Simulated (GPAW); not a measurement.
# A GW chain in GPAW: CdTe (F-43m), part 2 of 2

How does a plane-wave GW calculation on CdTe (F-43m) run from the first input to the gap?

GPAW 26.7.0; LDA and many-body steps on it, plane waves. Known limits of the many-body steps: not at the basis limit; no spin-orbit coupling; coarse k mesh.

So far. Step 3 (Bands along the symmetry lines): The gap is 0.608 eV, as in the run before at this level. Step 4 (Empty states on the mesh, 4×4×4 mesh, 786 bands): On this mesh the gap is 0.608 eV.

The database entry behind the starting cell differs from later determinations by our own check (an axis about 1.1 % short against later determinations), so it need not match the best structure at ambient conditions.

**5. Screening and self-energy, 4×4×4 mesh, 361 bands, screening to 180 eV**

Now the one-shot GW correction: screening in the RPA, then the self-energy of the levels asked for.

This step: G0W0 on LDA, plane waves, PAW.

Input file run.py:

```python
import json
import numpy as np
from gpaw.mpi import world
from gpaw.response.g0w0 import G0W0

gw = G0W0('full.gpw',
    filename='gw',
    kpts=[0],
    bands=(7, 11),
    ecut=180,
    nbands=361,
    integrate_gamma='WS',
    ppa=True)
gw.calculate()
res = {mode: {k: v for k, v in r.items() if k != 'sigma_eskwn'}
       for mode, r in gw.all_results.items()}

if world.rank == 0:
    with open('result.json', 'w') as f:
        json.dump(res, f, default=lambda x: x.tolist())
```

Command:

```
mpirun -n 4 gpaw python run.py
```

Numbers of over 12 decimals in the logs are rounded to 6 here.

The program printed:

```text
Using integrator: PointIntegrator
FrequencyGridDescriptor(from 0.000+0.000j to 0.000+27.211j eV, 2 points)
Nonperiodic BCs:  [False False False]
Using integrator: PointIntegrator
FrequencyGridDescriptor(from 0.000+0.000j to 0.000+27.211j eV, 2 points)
Nonperiodic BCs:  [False False False]
  ___  _ _ _
 |   || | | |
 | | || | | |
 |__ ||_____|
 |___|

BZ k-points: Symmetries present (total): 24

  [... matrices ...]
64 k-points: 4 x 4 x 4 Monkhorst-Pack grid + [1/8,1/8,1/8]
8 k-points in the irreducible part of the Brillouin zone
       k-points in crystal coordinates                weights
   0:     0.00000000    0.00000000    0.00000000          1/64
   1:     0.25000000    0.25000000    0.00000000          6/64
   2:     0.25000000    0.25000000    0.25000000          8/64
   3:     0.50000000    0.25000000   -0.25000000          6/64
   4:     0.50000000    0.25000000    0.25000000         12/64
   5:     0.50000000    0.50000000    0.00000000          3/64
   6:     0.50000000    0.50000000    0.25000000         24/64
   7:     0.50000000    0.50000000    0.50000000          4/64

Distributing spins, k-points and bands (1 x 1 x 4) over 4 processes
Number of blocks: 1

Quasi particle states:
k-points (IBZ indices): [0]
Band range: (7, 11)
  [... matrices ...]
Computational parameters:
Plane wave cut-off: 180 eV
Number of bands: 361
Coulomb cutoff: None
Broadening: 0.1 eV

fxc modes: GW
Kernel: RPA
Using Godby-Needs plasmon-pole approximation:
  Fitting energy: i*E0, E0 = 1.000 Hartree
Summing all q:

Calculating screened Coulomb potential
No Coulomb truncation
FrequencyGridDescriptor(from 0.000+0.000j to 0.000+27.211j eV, 2 points)
Removing empty qpoint cache files...

Calculating chi0 body with:
    Ground state adapter containing:
    Number of spins: 1
    Number of kpoints: 64
    Number of irreducible kpoints: 8
    Number of completely occupied states: 9
    Number of partially occupied states: 9
    Occupied states memory: 1.8984375 M / cpu

    Linear response parametrization:
    q_c: [0.0, 0.0, 0.0]
    Number of frequency points: 2
    Planewave cutoff: 180.0
    Number of bands: 361
    Number of planewaves: 339
    Broadening (eta): 1e-06
    comm.size: 4
    kncomm.size: 4
    blockcomm.size: 1

    Memory estimate of potentially large arrays:
        chi0_wGG: 3.507111 M / cpu
Integrating chi0 body.

Symmetries of q_c:
    Direct symmetries (Uq -> q): 24
    Indirect symmetries (TUq -> q): 24
In total 48 allowed symmetries.

  [... matrices ...]
8 groups of equivalent kpoints. 87.5% reduction.

Integral kind: response function
Integrating chi0 head and wings.

Symmetries of q_c:
    Direct symmetries (Uq -> q): 24
    Indirect symmetries (TUq -> q): 24
In total 48 allowed symmetries.

  [... matrices ...]
8 groups of equivalent kpoints. 87.5% reduction.

Integral kind: response function wings

Calculating chi0 body with:
    Ground state adapter containing:
    Number of spins: 1
    Number of kpoints: 64
    Number of irreducible kpoints: 8
    Number of completely occupied states: 9
    Number of partially occupied states: 9
    Occupied states memory: 1.8984375 M / cpu

    Linear response parametrization:
[... the further q-points ...]

Results:
f:      Occupation numbers
eps:     KS-eigenvalues [eV]
vxc:     KS vxc [eV]
exx:     Exact exchange [eV]
sigma:   Self-energies [eV]
dsigma:  Self-energy derivatives
Z:       Renormalization factors
qp:      QP-energies [eV]

k-point 0 (0): (0.000, 0.000, 0.000)                GW
band       f     eps     vxc     exx   sigma  dsigma       Z      qp
                                                                   GW
   7   1.000   3.777 -16.571 -18.178   1.194  -0.264   0.791   3.451
   8   1.000   3.777 -16.571 -18.178   1.194  -0.264   0.791   3.451
   9   0.000   4.385 -13.972  -9.625  -3.590  -0.245   0.803   4.993
  10   0.000   8.267 -11.406  -6.804  -4.175  -0.256   0.796   8.607
```

The job ended after 1.8 min (4 MPI ranks of Intel Xeon 6975P-C (Granite Rapids), shared host; peak memory 1.6 GiB).

This step gave:

| Property | Result |
| --- | --- |
| G0W0 gap on the points computed | 1.542 eV |
| least direct G0W0 gap on the computed points | 1.542 eV |
| Z at the valence top | 0.7909 |
| Z at the conduction bottom | 0.8031 |
| starting gap on the mesh | 0.6080 eV |
| k of the valence top | 0, 0, 0 |
| k of the conduction bottom | 0, 0, 0 |

The gap on the mesh goes from 0.61 eV to 1.54 eV, a correction of +0.93 eV.

Limits: finite bands, cutoff and mesh; no spin-orbit coupling; coarse k mesh. v1 is the top filled band, c1 the lowest empty one. The levels before and after the correction (eV, zero at the valence-band top of each column):

```tsv
	conduction bottom	valence top
Kohn-Sham	0.61	0.00
G0W0	1.54	0.00
```

```tsv
	level	energy (eV)
Kohn-Sham	Γ v2-v1	0.000
Kohn-Sham	Γ c1	0.608
Kohn-Sham	Γ c2	4.490
G0W0	Γ v2-v1	0.000
G0W0	Γ c1	1.542
G0W0	Γ c2	5.156
```

**6. Where the time went**

Times are wall times on 4 MPI ranks of Intel Xeon 6975P-C (Granite Rapids), shared host, good to a factor of about two.

```tsv
step	time	share	memory (GiB)
ground state	3.8 s	3 %	0.6
bands along the symmetry lines	5.7 s	4 %	0.72
empty states on the mesh	7.2 s	6 %	1.4
screening and self-energy	1.8 min	87 %	1.6
```

**7. Outcome**

* LDA gap: 0.61 eV, direct
* G0W0 gap on the mesh: 1.54 eV
* GW settings: 4×4×4 mesh, 361 bands, screening to 180 eV, Godby-Needs plasmon pole
* known limits: not at the basis limit; no spin-orbit coupling; coarse k mesh

In words: G0W0 moves the gap on the mesh from 0.61 eV to 1.54 eV (+0.93 eV), with Z of 0.79 and 0.80 at the edges. Only 1 of the mesh's irreducible points was corrected, so a valley elsewhere could overtake. The dearest step here is «screening and self-energy». Bands and cutoff are finite, so the gap is not at the basis limit. The miss can reach some tenths of an eV and take either sign; the mesh is an error of its own. These stock PAW sets were not made for GW; the filled d or f shell of Te lies in the frozen core, which bears on start and correction. In the G0W0 run levels were corrected at 1 k point alone, so a gap called «on the mesh» is the least over those, and an edge elsewhere would be missed. The 4×4×4 mesh is coarse for this cell, which bears on the long-range parts of exchange and screening. The many-body steps are scalar-relativistic: spin-orbit coupling is not in them.

[Paths, hosts, dates, memory and timing lines, banners, echoed tables and standing remarks are left out of the program output.]

[Logs are printed without paths, hosts, clocks, repeated set-up lines and the standing remarks that a program may print on its own settings, such as how far it seeks lower states.]

[Runs of the session that timed out or met a known fault of the program may be left out.]

[Hosts, paths, dates, database ids (printed as entryN), source tags and the programs' standing remarks are cut or masked in the printed files.]
